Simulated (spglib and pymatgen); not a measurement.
A powder of DyNiSb₂ is tetragonal.

Simulated powder pattern, Cu Kα, λ = 1.54184 Å (kinematic, ideal powder, no thermal factors, no anomalous dispersion; the 18 strongest lines at most, above 1 %, up to 2θ = 90°):

```tsv
2θ (°)	I/Imax (%)
22.47	9.1
28.06	12
28.85	5.4
28.93	11
30.45	20
34.87	100
35.60	30
38.91	7.3
41.25	49
51.17	9.1
53.76	15
55.60	17
58.00	8.9
59.76	16
67.88	6.8
69.94	14
71.09	24
89.58	5.4
```

Index the lines and give the lattice centring and cell parameters.

Centring P, a = 4.3769 Å, b = 4.3769 Å, c = 9.2574 Å, α = 90.00°, β = 90.00°, γ = 90.00°. Lines: 22.47° (101), 28.06° (102), 28.85° (110), 28.93° (003), 30.45° (111), 34.87° (112), 35.60° (103), 38.91° (004), 41.25° (200), 51.17° (203), 53.76° (105), 55.60° (213), 58.00° (204), 59.76° (220), 67.88° (116), 69.94° (215), 71.09° (312), 89.58° (400). The structure behind the pattern has space group P4/nmm, origin choice 1 (No. 129); the lines alone need not fix it.

Coordinates from mp-1079636 of the Materials Project (computed, not measured). Analysis: spglib and pymatgen, 0.01 Å.
